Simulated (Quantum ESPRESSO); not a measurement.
**Electric field gradients in Rb3BiCl6 (changed cell)**

```yaml
crystal:
  lattice:
    - [0.00000, 5.69429, 5.86685]
    - [5.69429, 0.00000, 5.86685]
    - [5.69429, 5.69429, 0.00000]
  atoms:
    - { symbol: Rb, position: [0.75000, 0.75000, 0.75000] }
    - { symbol: Rb, position: [0.25000, 0.25000, 0.25000] }
    - { symbol: Rb, position: [0.50000, 0.50000, 0.50000] }
    - { symbol: Bi, position: [0.00000, 0.00000, 0.00000] }
    - { symbol: Cl, position: [0.76428, 0.23572, 0.23572] }
    - { symbol: Cl, position: [0.23572, 0.76428, 0.76428] }
    - { symbol: Cl, position: [0.23572, 0.76428, 0.23572] }
    - { symbol: Cl, position: [0.76428, 0.23572, 0.76428] }
    - { symbol: Cl, position: [0.23255, 0.23255, 0.76745] }
    - { symbol: Cl, position: [0.76745, 0.76745, 0.23255] }
```
The cell was made here from a computed Materials Project entry: strained by +2 % along the cube axis and by -1 % across it, atoms relaxed (PBE without dispersion, pw.x of a modified build of Quantum ESPRESSO, symmetry kept). The parent is Rb3BiCl6 in Fm-3m; whether this form has been observed was not checked. Stability against distortions was not tested.

Computed: field gradients by the PAW reconstruction of the field gradient on a scalar-relativistic PBE ground state (Quantum ESPRESSO, JTH datasets), 25 Ha, k-mesh 4×4×4 through Γ.

```csv
site,site symmetry,Vzz (10²¹ V/m²),η_Q,∣C_Q∣ (MHz)
"Rb1 (atoms 1, 2)",-4m2,under 0.2,–,under 1.3 (⁸⁵Rb)
Rb2 (atom 3),4/mmm,1.92,0.00,12.8 (⁸⁵Rb)
Bi (atom 4),4/mmm,4.90,0.00,61.2 (²⁰⁹Bi)
"Cl1 (atoms 5, 6, 7, 8)",m2m,7.73,0.06,15.3 (³⁵Cl)
"Cl2 (atoms 9, 10)",4mm,8.10,0.00,16.0 (³⁵Cl)
```

Quadrupole moments taken as inputs (sizes, barn, from the tables of PySCF and pymatgen): ⁸⁵Rb 0.276, ²⁰⁹Bi 0.516, ³⁵Cl 0.0817.

Convention: |Vzz| is the largest principal value, η_Q = (Vxx − Vyy)/Vzz, |C_Q| = |eQVzz/h|. Cores are frozen. Against all-electron runs on small test molecules, this scheme's |Vzz| missed by −3 to −9 % on Cl. Rb, Bi had no test against all-electron runs. Spin–orbit coupling is left out, a limit on Bi. Static lattice: thermal averaging is not included.
